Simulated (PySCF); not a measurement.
Gas-phase reaction: SnH₂ + 4 C₆H₅ (phenyl) = Sn(CH₃)₄ + 5 C₄H₂

Method: PySCF energies plus ideal-gas RRHO corrections (1 bar). † marks an energy on the PBE0/def2-TZVP geometry and frequencies; other levels use their own. Open shells (unrestricted): C₆H₅ (phenyl) (multiplicity 2); the rest are closed-shell singlets. B3LYP is the form with VWN-RPA correlation. Sn: scalar-relativistic def2 core potential, no spin-orbit coupling. SnH₂: computed as isolated molecules; such fragments, hydroxides, amides, oligomers or adducts are transient or little studied in the gas. The harmonic model lacks anharmonicity and excited electronic states, which grow with temperature; levels with a mode under 35 cm⁻¹ are left out. Internal rotation in Sn(CH₃)₄ is treated as a harmonic vibration of one conformer, which makes the entropy rough.

ΔH° and ΔS° at 298 K: B3LYP/def2-TZVP† 733 kJ, 263 J/K; M06-2X/def2-TZVP† 725 kJ, 263 J/K; PBE/def2-TZVP† 815 kJ, 263 J/K; PBE0/def2-TZVP 925 kJ, 263 J/K; r2SCAN/def2-TZVP† 898 kJ, 263 J/K; LDA/def2-TZVP† 975 kJ, 263 J/K.

Task: With the heat capacities included, give log10 K (1 bar) at 500, 1000, 1400, 2000, 2500 K from B3LYP/def2-TZVP†, M06-2X/def2-TZVP†, PBE/def2-TZVP†, PBE0/def2-TZVP, r2SCAN/def2-TZVP†, LDA/def2-TZVP†.

Result: 
```tsv
T (K)	B3LYP/def2-TZVP†	M06-2X/def2-TZVP†	PBE/def2-TZVP†	PBE0/def2-TZVP	r2SCAN/def2-TZVP†	LDA/def2-TZVP†
500	-62.0	-61.1	-70.6	-82.1	-79.2	-87.3
1000	-21.7	-21.2	-25.9	-31.7	-30.3	-34.3
1400	-9.9	-9.6	-13.0	-17.1	-16.1	-18.9
2000	-1.1	-0.9	-3.2	-6.1	-5.4	-7.4
2500	3.1	3.2	1.3	-1.0	-0.4	-2.0
```
